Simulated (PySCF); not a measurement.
Gas-phase reaction: SiO(OH)2 + H2 → H2SiO + H2O2

Energies from PySCF, thermal terms from the rigid-rotor harmonic-oscillator model, ideal gas at 1 bar. S°(298 K) at PBE0/def2-TZVP differs from the NASA 1993 table for H2O2 (-8 J/mol/K); whether the harmonic model or the table's entry is off was not settled. † marks an energy on the PBE0/def2-TZVP geometry and frequencies; other levels use their own. CCSD(T) freezes the core. All species are closed-shell singlets. B3LYP is the form with VWN-RPA correlation. No R ln 2 is added for the mirror-image form of H2O2. SiO(OH)2, H2SiO: computed as isolated molecules; such fragments, hydroxides, amides, oligomers or adducts are transient or little studied in the gas. CCSD(T) isn't extrapolated to the basis-set limit; its ΔH°(298 K) is 510.4 kJ in def2-SVP and 564.2 kJ in def2-TZVPP. The harmonic model lacks anharmonicity and excited electronic states, which grow with temperature; levels with a mode under 35 cm⁻¹ are left out. Internal rotation in SiO(OH)2, H2O2 is treated as a harmonic vibration of one conformer, which makes the entropy rough. Warning, large T1 diagnostic: H2SiO (CCSD(T)/def2-SVP†, CCSD(T)/def2-TZVPP†).

ΔH° and ΔS° at 298 K: B3LYP/def2-TZVP† 549 kJ, 40 J/K; CCSD(T)/def2-SVP† 510 kJ, 40 J/K; CCSD(T)/def2-TZVPP† 564 kJ, 40 J/K; HF/def2-TZVP† 586 kJ, 40 J/K; PBE/def2-SVP 494 kJ, 38 J/K; PBE0/def2-SVP† 513 kJ, 40 J/K.

Task: With the heat capacities included, give log10 K (1 bar) at 500, 1400, 1600, 1800, 2500 K from B3LYP/def2-TZVP†, CCSD(T)/def2-SVP†, CCSD(T)/def2-TZVPP†, HF/def2-TZVP†, PBE/def2-SVP, PBE0/def2-SVP†.

Result: 
```json
[
 {"T (K)": "500", "B3LYP/def2-TZVP†": "-55.4", "CCSD(T)/def2-SVP†": "-51.4", "CCSD(T)/def2-TZVPP†": "-57.0", "HF/def2-TZVP†": "-59.3", "PBE/def2-SVP": "-49.7", "PBE0/def2-SVP†": "-51.6"},
 {"T (K)": "1400", "B3LYP/def2-TZVP†": "-19.1", "CCSD(T)/def2-SVP†": "-17.6", "CCSD(T)/def2-TZVPP†": "-19.6", "HF/def2-TZVP†": "-20.5", "PBE/def2-SVP": "-17.1", "PBE0/def2-SVP†": "-17.7"},
 {"T (K)": "1600", "B3LYP/def2-TZVP†": "-16.6", "CCSD(T)/def2-SVP†": "-15.3", "CCSD(T)/def2-TZVPP†": "-17.1", "HF/def2-TZVP†": "-17.8", "PBE/def2-SVP": "-14.8", "PBE0/def2-SVP†": "-15.4"},
 {"T (K)": "1800", "B3LYP/def2-TZVP†": "-14.6", "CCSD(T)/def2-SVP†": "-13.5", "CCSD(T)/def2-TZVPP†": "-15.1", "HF/def2-TZVP†": "-15.7", "PBE/def2-SVP": "-13.1", "PBE0/def2-SVP†": "-13.6"},
 {"T (K)": "2500", "B3LYP/def2-TZVP†": "-10.3", "CCSD(T)/def2-SVP†": "-9.5", "CCSD(T)/def2-TZVPP†": "-10.6", "HF/def2-TZVP†": "-11.1", "PBE/def2-SVP": "-9.2", "PBE0/def2-SVP†": "-9.5"}
]
```
